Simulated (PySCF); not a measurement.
Gas-phase reaction: H2SiO ⇌ SiH2 + O

Method: PySCF energies plus ideal-gas RRHO corrections (1 bar). † marks an energy on the PBE0/def2-TZVP geometry and frequencies; other levels use their own. MP2 and CCSD(T) freeze the core. 6-31G* has spherical d functions here. Open shells (unrestricted): O (multiplicity 3, electronic degeneracy 9); the rest are closed-shell singlets. Spin-orbit splitting is ignored; it lowers the true energy and changes the entropy of O. B3LYP is the form with VWN-RPA correlation. H2SiO: computed as isolated molecules; such fragments, hydroxides, amides, oligomers or adducts are transient or little studied in the gas. MP2 isn't extrapolated to the basis-set limit; its ΔH°(298 K) is 592.9 kJ in def2-SVP and 653.1 kJ in def2-TZVPP. CCSD(T) isn't extrapolated to the basis-set limit; its ΔH°(298 K) is 534.2 kJ in def2-SVP and 588.9 kJ in def2-TZVPP. The harmonic model lacks anharmonicity and excited electronic states, which grow with temperature; levels with a mode under 35 cm⁻¹ are left out. Warning, large T1 diagnostic: H2SiO (CCSD(T)/def2-SVP†, CCSD(T)/def2-TZVPP†).

| level | ΔE electronic, kJ | ΔH°(298 K), kJ | ΔS°(298 K), J/K | ΔG°(800 K), kJ |
|---|---|---|---|---|
| B3LYP/6-31G* | 586 | 574 | 134 | 464 |
| B3LYP/def2-TZVP† | 614 | 601 | 134 | 492 |
| CCSD(T)/def2-SVP† | 546 | 534 | 134 | 424 |
| CCSD(T)/def2-TZVPP† | 601 | 589 | 134 | 479 |
| HF/6-31G* | 342 | 328 | 135 | 217 |
| MP2/def2-TZVPP† | 665 | 653 | 134 | 543 |
| PBE/def2-TZVP† | 655 | 642 | 134 | 533 |
| PBE0/def2-QZVP† | 616 | 603 | 134 | 494 |
| PBE0/def2-TZVP | 611 | 599 | 134 | 489 |
| ωB97X-V/def2-TZVP† | 621 | 609 | 134 | 499 |
ΔH° is lowest at HF/6-31G* and highest at MP2/def2-TZVPP†. No reference value is set beside these.
